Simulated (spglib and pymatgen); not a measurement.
Space group P2₁3 (No. 198); a = b = c = 6.7810 Å, α = β = γ = 90.00°

```
atom  site  symmetry       x       y       z
----  ----  --------  ------  ------  ------
Fe      4a       .3.  0.6843  0.6843  0.6843
Mo     12b         1  0.1289  0.1962  0.4582
Pt      4a       .3.  0.0625  0.0625  0.0625
N       4a       .3.  0.3745  0.3745  0.3745
```

In the conventional cell, repeated periodically, the Pt atom at (0.0625, 0.0625, 0.0625) of the first cell is removed; no atom relaxes.

**Question.** What space group results, and how do the sites split?

**Answer.** Trigonal, point group 3 (order 3, from 12), Pearson symbol hR23. Sites in one of the equivalent settings:

Space group R3, hexagonal axes (No. 146); a = b = 9.5899 Å, c = 11.7451 Å, α = β = 90.00°, γ = 120.00°

```tsv
atom	site	symmetry	x	y	z
Fe	9b	1	0.2105	0.2895	0.1052
Fe	3a	3.	0.0000	0.0000	0.6843
Mo	9b	1	0.3267	0.0861	0.0443
Mo	9b	1	0.4932	0.3320	0.2030
Mo	9b	1	0.0503	0.1877	0.4915
Mo	9b	1	0.1971	0.0649	0.2611
Pt	9b	1	0.2500	0.3750	0.3125
N	9b	1	0.4170	0.0830	0.2085
N	3a	3.	0.0000	0.0000	0.3745
```

Coordinates from mp-1225033 of the Materials Project (computed, not measured). Worked out with spglib and pymatgen to 0.01 Å.
